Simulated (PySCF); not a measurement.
SMILES [I][Mg][F] (FIMg) (PBE0/def2-SVP optimised geometry):

```
3

Mg    -0.395    -0.006     0.000
F     -2.148     0.006    -0.005
I      2.148    -0.006     0.000
```

Level of theory: PBE0/def2-TZVP, def2 effective core potentials past Kr in PySCF.

Q: What are the frontier orbital energies and the dipole moment?

A: HOMO-2 -9.08 eV, HOMO-1 -7.86 eV, HOMO -7.86 eV, LUMO -1.90 eV, LUMO+1 -0.30 eV; dipole moment 0.62 D.

On the same geometry PBE/def2-TZVP, def2 effective core potentials past Kr (PySCF) gives HOMO-2 -7.94 eV, HOMO-1 -6.75 eV, HOMO -6.75 eV, LUMO -2.62 eV, LUMO+1 -0.95 eV; dipole moment 0.68 D.
